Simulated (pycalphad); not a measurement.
Computed with pycalphad from the COST 507 light-alloy database (1999), at 1 atm. These are 1990s assessments: newer ones move some temperatures and phases. Amounts are mole fractions of atoms.

Q: Compare equilibrium and Scheil-Gulliver solidification of Zn-42.74Al (wt.%).

A: Both start at the liquidus, 550 °C. In full equilibrium the last liquid goes at 453 °C (range 97 K), and at 427 °C the alloy holds FCC_A1. With no diffusion in the solid (Scheil-Gulliver, steps of 2 K) the liquid lasts to an invariant point at 381 °C (range 169 K), where the last 0.17 of it freezes; the solid then holds FCC_A1 0.88, HCP_ZN 0.12.

```
last step ahead of the change, T (°C)  liquid left there  liquid composition there (wt.%)  solids forming below it
-------------------------------------  -----------------  -------------------------------  -----------------------
550                                                 1.00                          42.7 Al                   FCC_A1
381                                                 0.17                           5.2 Al          FCC_A1 + HCP_ZN
```
Solids once formed stay as they are in this model, so peritectic reactions do not proceed; the changes are located to one step.

FCC_A1 is fcc; HCP_ZN is hcp (Zn).
